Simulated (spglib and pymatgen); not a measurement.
# SmGa2Ni3: one structure

SmGa$_{2}$Ni$_{3}$: hexagonal, a = 8.7722 Å, b = 8.7722 Å, c = 4.0665 Å, α = 90.00°, β = 90.00°, γ = 120.00°.

Q: Compute d for (211) and (2 0 -1) and their interplanar angle.

A: d(211) = 2.346 Å, d(2 0 -1) = 2.776 Å, angle between normals 80.2°; both lie in the zone [-1 4 -2].

Q: Compute d for (2 -1 2) and (-1 3 1) and their interplanar angle.

A: d(2 -1 2) = 1.845 Å, d(-1 3 1) = 2.346 Å, angle between normals 65.7°; both lie in the zone [-7 -4 5].

Q: Compute d for (-1 2 2) and (-1 3 2) and their interplanar angle.

A: d(-1 2 2) = 1.845 Å, d(-1 3 2) = 1.659 Å, angle between normals 11.7°; both lie in the zone [-2 0 -1].

Coordinates from mp-1219054 of the Materials Project (computed, not measured). Analysis: spglib and pymatgen, 0.01 Å.
